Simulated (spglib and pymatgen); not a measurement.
# Ca₂SnS₄: a form to analyse

The cell below is in an arbitrary setting: basis, origin, orientation and order of atoms are not standard.

```
CELL_PARAMETERS angstrom
    -13.97511     0.00000    -6.56254
      0.00000     0.00000     6.56254
     13.97511     8.22001     6.56254
ATOMIC_POSITIONS crystal
  Ca 0.41946 0.43123 0.47396
  Ca 0.39766 0.16964 0.72396
  Ca 0.44126 0.69282 0.22396
  Ca 0.41946 0.43123 0.97396
  Ca 0.91946 0.43123 0.47396
  Ca 0.89766 0.14922 0.72396
  Ca 0.94126 0.71324 0.22396
  Ca 0.91946 0.43123 0.97396
  S  0.60513 0.10483 0.22396
  S  0.61129 0.35163 0.99681
  S  0.07635 0.11373 0.72396
  S  0.56559 0.84879 0.45111
  S  0.72763 0.01367 0.95111
  S  0.23379 0.75763 0.72396
  S  0.76257 0.74873 0.22396
  S  0.57635 0.56251 0.72396
  S  0.10513 0.62897 0.22396
  S  0.77333 0.51083 0.49681
  S  0.27333 0.01367 0.49681
  S  0.11129 0.84879 0.99681
  S  0.22763 0.51083 0.95111
  S  0.26257 0.29995 0.22396
  S  0.06559 0.35163 0.45111
  S  0.73379 0.23349 0.72396
  Sn 0.76233 0.10959 0.22396
  Sn 0.57659 0.92385 0.72396
  Sn 0.26233 0.93861 0.22396
  Sn 0.07659 0.75287 0.72396
```

**Question.** Reduce this cell to its standard setting and name the space group.

**Answer.** Orthorhombic, point group mmm, Pearson symbol oP28; the primitive cell holds 28 atoms. Sites, in one of the equivalent choices of origin:

Space group Pnma (No. 62); a = 13.9751 Å, b = 8.2200 Å, c = 6.5625 Å, α = β = γ = 90.00°

| atom | site | symmetry | x | y | z |
|---|---|---|---|---|---|
| Ca | 4a | -1 | 0.0000 | 0.0000 | 0.0000 |
| Ca | 4c | .m. | 0.2282 | 0.2500 | 0.5102 |
| Sn | 4c | .m. | 0.4071 | 0.2500 | 0.0855 |
| S | 4c | .m. | 0.0643 | 0.2500 | 0.2621 |
| S | 4c | .m. | 0.0931 | 0.7500 | 0.2244 |
| S | 8d | 1 | 0.3310 | 0.0229 | 0.2514 |

Structure: Materials Project mp-866503, relaxed with DFT. (spglib and pymatgen; tolerance 0.01 Å.)
